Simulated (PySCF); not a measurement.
Gas-phase reaction: CrO₂Cl₂ + 3 F₂O = CrO₃ + 2 ClO + 6 F

Method: PySCF energies (xtb for GFN2) plus ideal-gas RRHO corrections (1 bar). S°(298 K) at PBE0/def2-TZVP differs from the NASA 1993 table for CrO₃ (+11 J/mol/K); whether the harmonic model or the table's entry is off was not settled. † marks an energy on the PBE0/def2-TZVP geometry and frequencies; other levels use their own. 6-31G* has spherical d functions here. Open shells (unrestricted): ClO (multiplicity 2, electronic degeneracy 4), F (multiplicity 2, electronic degeneracy 6); the rest are closed-shell singlets. GFN2 has no spin-polarisation term. Spin-orbit splitting is ignored; it lowers the true energy and changes the entropy of ClO, F. B3LYP is the form with VWN-RPA correlation. The harmonic model lacks anharmonicity and excited electronic states, which grow with temperature; levels with a mode under 35 cm⁻¹ are left out. Strong static correlation: CrO₃.

ΔH° and ΔS° at 298 K: B3LYP/6-31G* 904 kJ, 627 J/K; B3LYP/def2-TZVP† 804 kJ, 629 J/K; BLYP/def2-TZVP† 950 kJ, 629 J/K; GFN2-xTB 1311 kJ, 621 J/K.

Problem. With the heat capacities included, give log10 K (1 bar) at 600, 1000, 1600, 1800, 2000 K from B3LYP/6-31G*, B3LYP/def2-TZVP†, BLYP/def2-TZVP†, GFN2-xTB.

Solution. 
| T (K) | B3LYP/6-31G* | B3LYP/def2-TZVP† | BLYP/def2-TZVP† | GFN2-xTB |
|---|---|---|---|---|
| 600 | -45.7 | -36.8 | -49.5 | -81.5 |
| 1000 | -13.9 | -8.5 | -16.1 | -35.6 |
| 1600 | 4.0 | 7.5 | 2.7 | -9.7 |
| 1800 | 7.3 | 10.5 | 6.2 | -4.9 |
| 2000 | 10.0 | 12.8 | 9.0 | -1.1 |
